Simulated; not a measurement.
What a tighter setting buys: basis.ecutwfc, CsNaTiO3 (Cmcm, 12 atoms in the cell)

Cell: a = 6.4564 Å, b = 6.4564 Å, c = 5.6711 Å, α = 90.00°, β = 90.00°, γ = 123.87°.

Method of the run: PBEsol, default PAW files made with PBE (plane waves).

Base settings: basis.ecutwfc = 420 eV; kpoints.mp_grid.grid = 3 3 3; kpoints.mp_grid.shift = 0.5 0.5 0.5; hamiltonian.xc = pbesol; hamiltonian.pseudopotentials = {kind: paw} (the program's default PAW files); scf.occupations.method = gaussian; scf.occupations.width = 0.02 eV.

Misses are taken against the tightest run, 840 eV, which need not be fully converged itself. The energy is the free energy per atom.

The count of work is k-points × plane waves × bands × iterations; it is no time, and leaves out set-up, grids and terms that scale otherwise. 

The program's pressure holds its estimate of the finite-basis (Pulay) stress, which hides part of the cutoff error; the uncorrected pressure shows it.

The starting cell comes from a database of computed structures (which also holds hypothetical and non-ambient phases and stackings), without a prior relaxation at this level. In the base run, with a pressure of about -4 GPa the cell is away from its equilibrium volume at this level. The program's pressure includes its estimate of the finite-basis (Pulay) stress.

The runs (basis.ecutwfc): 170 eV | 210 eV | 250 eV | 295 eV | 335 eV | 380 eV | 420 eV | 485 eV | 545 eV | 630 eV | 735 eV | 840 eV.

Which is the coarsest setting among those run that, with all tighter ones, holds the energy within 20 meV/atom of the reference, and what does it save?

380 eV, off by 17 meV/atom; it needs 0.30 of the reference's count of work.

Which is the coarsest setting among those run that, with all tighter ones, holds the energy within 1 meV/atom of the reference, and what does it save?

485 eV, off by 0.68 meV/atom; it needs 0.44 of the reference's count of work.

What does the step from 380 eV to 735 eV buy?

It takes the miss in the energy from 17 to 0.15 meV/atom, for 2.7 times the count of work.

```csv
basis.ecutwfc,energy less reference (meV/atom),pressure less reference (GPa),largest difference in the force on any atom (eV/Å),uncorrected pressure less reference (GPa),count of work / reference
170 eV,10037.03,14.84,4.050,-280.98,0.12
210 eV,3410.23,0.61,2.029,-125.98,0.16
250 eV,1154.36,-1.73,0.581,-54.06,0.18
295 eV,312.23,-0.29,0.147,-18.74,0.23
335 eV,85.98,-0.04,0.069,-6.39,0.25
380 eV,17.49,-0.01,0.008,-1.63,0.30
420 eV,3.76,0.00,0.001,-0.38,0.36
485 eV,0.68,0.01,0.003,0.00,0.44
545 eV,0.50,0.00,0.001,0.00,0.53
630 eV,0.25,0.00,0.000,0.00,0.65
735 eV,0.15,0.00,0.000,0.01,0.82
840 eV,0.00,0.00,0.000,0.00,1.0
```

Keys are those of the program.
